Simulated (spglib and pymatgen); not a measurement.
The cell below is in an arbitrary setting: basis, origin, orientation and order of atoms are not standard.

```
CELL_PARAMETERS angstrom
      3.52363    12.39549    -2.43762
      6.84924     8.82098    -8.13985
    -10.52572    -9.80655     1.65012
ATOMIC_POSITIONS crystal
  Al 0.60208 0.92598 0.28230
  Al 0.37208 0.17718 0.15860
  Al 0.18568 0.25408 0.81800
  Al 0.39648 0.33508 0.48730
  Al 0.10578 0.54658 0.15150
  Al 0.58468 0.28918 0.14360
  Al 0.77488 0.38138 0.15050
  Al 0.80608 0.13018 0.69200
  Al 0.51758 0.58688 0.48440
  Al 0.50768 0.41448 0.81770
  Al 0.10868 0.71458 0.81750
  Al 0.02528 0.85128 0.48580
  Al 0.43918 0.87948 0.81780
  Al 0.25648 0.96438 0.49200
  Al 0.18188 0.08498 0.15170
  Al 0.56028 0.13128 0.81490
  Al 0.15068 0.33618 0.61020
  Al 0.44908 0.05188 0.48450
  Al 0.35468 0.54038 0.01990
  Al 0.77108 0.21228 0.48420
  Al 0.70028 0.50198 0.81020
  Al 0.84808 0.75178 0.48470
  Al 0.93148 0.61508 0.81640
  Al 0.85098 0.91978 0.15070
  Pd 0.89498 0.27958 0.47650
  Pd 0.06178 0.18678 0.82570
  Pd 0.72038 0.84618 0.14400
  Pd 0.13488 0.40498 0.47930
  Pd 0.57778 0.93848 0.81790
  Pd 0.37898 0.52788 0.48430
  Pd 0.82188 0.06138 0.82290
  Pd 0.47838 0.73318 0.15110
  Pd 0.23638 0.62018 0.15820
  Tb 0.02048 0.00148 0.15300
  Tb 0.93628 0.46488 0.14920
  Tb 0.68068 0.67118 0.48290
  Tb 0.27608 0.79518 0.81930
```

Task: Find the space group, the conventional cell and the occupied Wyckoff positions.

Result: Triclinic, point group -1, Pearson symbol aP37; the primitive cell holds 37 atoms. Sites, in one of the equivalent choices of origin:

Space group P-1 (No. 2); a = b = 7.507 Å, c = 13.115 Å, α = 79.06°, β = 84.56°, γ = 60.15°

| atom | site | symmetry | x | y | z |
|---|---|---|---|---|---|
| Tb | 2i | 1 | 0.1682 | 0.4380 | 0.1915 |
| Tb | 2i | 1 | 0.4981 | 0.7683 | 0.1915 |
| Al | 2i | 1 | 0.8336 | 0.4814 | 0.0547 |
| Al | 2i | 1 | 0.8331 | 0.0209 | 0.4387 |
| Al | 2i | 1 | 0.1667 | 0.3537 | 0.4404 |
| Al | 2i | 1 | 0.1653 | 0.6181 | 0.6697 |
| Al | 2i | 1 | 0.5075 | 0.0560 | 0.3302 |
| Al | 2i | 1 | 0.1591 | 0.7312 | 0.3316 |
| Al | 2i | 1 | 0.5006 | 0.1482 | 0.0547 |
| Al | 2i | 1 | 0.1666 | 0.8187 | 0.0440 |
| Al | 2i | 1 | 0.4996 | 0.3134 | 0.5596 |
| Al | 2i | 1 | 0.1638 | 0.1019 | 0.8162 |
| Al | 2i | 1 | 0.6312 | 0.3072 | 0.1853 |
| Al | 2i | 1 | 0.0409 | 0.1030 | 0.1838 |
| Pd | 2i | 1 | 0.4929 | 0.3870 | 0.3621 |
| Pd | 2i | 1 | 0.1718 | 0.1718 | 0.9999 |
| Pd | 2i | 1 | 0.1668 | 0.2947 | 0.6379 |
| Pd | 2i | 1 | 0.1746 | 0.0464 | 0.3624 |
| Pd | 1e | -1 | 0.5000 | 0.5000 | 0.0000 |

Coordinates from mp-1208456 of the Materials Project (computed, not measured). Worked out with spglib and pymatgen to 0.01 Å.
